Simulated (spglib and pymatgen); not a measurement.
Total pair distribution g(r) of the ideal crystal, all pairs weighted alike, broadened by a Gaussian of σ = 0.08 Å:

| r (Å) | g(r) |
|---|---|
| 1.7 | 0.00 |
| 1.8 | 0.04 |
| 1.9 | 0.65 |
| 2.0 | 2.48 |
| 2.1 | 2.09 |
| 2.2 | 0.71 |
| 2.3 | 0.86 |
| 2.4 | 1.87 |
| 2.5 | 1.31 |
| 2.6 | 0.20 |
| 2.7 | 0.02 |
| 2.8 | 0.26 |
| 2.9 | 1.17 |
| 3.0 | 1.39 |
| 3.1 | 0.75 |
| 3.2 | 0.78 |
| 3.3 | 1.21 |
| 3.4 | 1.72 |
| 3.5 | 1.91 |
| 3.6 | 1.45 |
| 3.7 | 0.95 |
| 3.8 | 0.99 |
| 3.9 | 1.27 |
| 4.0 | 1.40 |
| 4.1 | 1.09 |
| 4.2 | 0.89 |
| 4.3 | 0.85 |
| 4.4 | 0.85 |
| 4.5 | 0.93 |
| 4.6 | 0.58 |
| 4.7 | 0.43 |
| 4.8 | 0.59 |
| 4.9 | 0.81 |
| 5.0 | 0.75 |
| 5.1 | 0.86 |
| 5.2 | 0.87 |
| 5.3 | 0.72 |
| 5.4 | 0.81 |
| 5.5 | 0.66 |
| 5.6 | 0.59 |
| 5.7 | 0.82 |
| 5.8 | 1.05 |
| 5.9 | 1.25 |
| 6.0 | 1.24 |

Q: Pick the candidate that matches the pair distribution.
(A) NaEr(PS3)2, P-1 (No. 2), a = 6.9997 Å, b = 7.1835 Å, c = 9.1767 Å, α = 86.55°, β = 87.95°, γ = 87.72°
(B) NaSb(PS3)2, P2₁ (No. 4), a = 6.6429 Å, b = 7.7028 Å, c = 9.6038 Å, α = γ = 90.00°, β = 93.39°
(C) NaYb(PS3)2, P-1 (No. 2), a = 7.3224 Å, b = 7.3448 Å, c = 9.8757 Å, α = 87.28°, β = 75.24°, γ = 87.97°
(D) NaCr(PS3)2, Fdd2 (No. 43), a = 8.2161 Å, b = 11.2005 Å, c = 20.9722 Å, α = β = γ = 90.00°

A: D, NaCr(PS3)2, Fdd2 (No. 43), a = 8.2161 Å, b = 11.2005 Å, c = 20.9722 Å, α = β = γ = 90.00°

Other candidates: NaSb(PS3)2, DFT-relaxed, Materials Project mp-561303; NaEr(PS3)2, DFT-relaxed, Materials Project mp-12384; NaYb(PS3)2, DFT-relaxed, Materials Project mp-10838.

Structure: Materials Project mp-1210128, relaxed with DFT. Analysis: spglib and pymatgen, 0.01 Å.
